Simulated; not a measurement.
**How far to go with the k-point mesh: BaMg2Sb2 (P3m1, 5 atoms in the cell)**

```
CELL_PARAMETERS angstrom
      4.78414     0.00000     0.00000
     -2.39207     4.14319     0.00000
      0.00000     0.00000     8.18128
ATOMIC_POSITIONS crystal
  Ba 0.00000 0.00000 0.00611
  Mg 0.66667 0.33333 0.37666
  Mg 0.33333 0.66667 0.62334
  Sb 0.66667 0.33333 0.73051
  Sb 0.33333 0.66667 0.26949
```

Method of the run: PBEsol, default PAW files made with PBE (plane waves).

Base settings: basis.ecutwfc = 420 eV; kpoints.mp_grid.grid = 6 6 3; hamiltonian.xc = pbesol; hamiltonian.pseudopotentials = {kind: paw} (the program's default PAW files); scf.occupations.method = fixed.

The second cell is the first with its lattice scaled by 0.98.

Only quantities that move along the ladder and can be compared are tabulated.

The count of work is k-points × plane waves × bands × iterations; it is no time. Core times come from one kind of shared machine, to one figure; runs under 30 s give none.

The starting cell comes from a database of computed structures (which also holds hypothetical and non-ambient phases and stackings), without a prior relaxation at this level. Its lattice was rescaled by up to half a per cent. One atom was moved a little off its site on purpose. Spin-orbit coupling is off. The program's pressure includes its estimate of the finite-basis (Pulay) stress.

```tsv
kpoints.mp_grid.grid	free energy less the last step's (meV/atom)	energy of the compressed cell less the first (meV/atom)	pressure (GPa)	largest difference of a force vector from the last step's (eV/Å)	gap on the mesh (eV)	count of work / last	core time / last (rough)
2 2 1	210.14	12.90	-0.18	0.125	0.742	0.0088	–
3 3 2	45.90	6.09	-0.71	0.040	1.035	0.023	–
4 4 2	12.68	4.69	-0.81	0.014	0.799	0.035	–
5 5 3	4.03	4.19	-0.85	0.006	0.897	0.046	–
6 6 3	1.53	4.03	-0.86	0.004	0.808	0.065	–
7 7 4	0.56	3.98	-0.86	0.002	0.856	0.11	–
8 8 4	0.24	3.95	-0.87	0.001	0.810	0.13	–
9 9 5	0.10	3.94	-0.87	0.000	0.839	0.19	–
10 10 6	0.04	3.93	-0.87	0.000	0.810	0.28	0.2
11 11 6	0.02	3.93	-0.87	0.000	0.829	0.32	0.3
13 13 7	0.00	3.93	-0.87	0.000	0.824	0.48	0.4
14 14 7	0.00	3.93	-0.87	0.000	0.810	0.55	0.5
16 16 8	0.00	3.93	-0.87	0.000	0.810	0.82	0.7
17 17 9	0.00	3.93	-0.87	0.000	0.818	1.0	1
```

Coarsest kpoints.mp_grid.grid that holds the forces within 0.005 eV/Å of the last step, with all finer ones: 6 6 3, at 0.065 of the last step's count of work; the step before is off by 0.006 eV/Å.

Coarsest kpoints.mp_grid.grid that holds the pressure within 0.1 GPa of the last step, with all finer ones: 4 4 2, at 0.035 of the last step's count of work; the step before is off by 0.16 GPa.

The energy difference between the two cells stays within 1 meV/atom of the last step's from 4 4 2 on, the total only from 7 7 4 on: much of the error is common to both cells and cancels.

The gap on the mesh jumps up and down from mesh to mesh; it is no smooth measure of convergence.

Keys are those of the program.
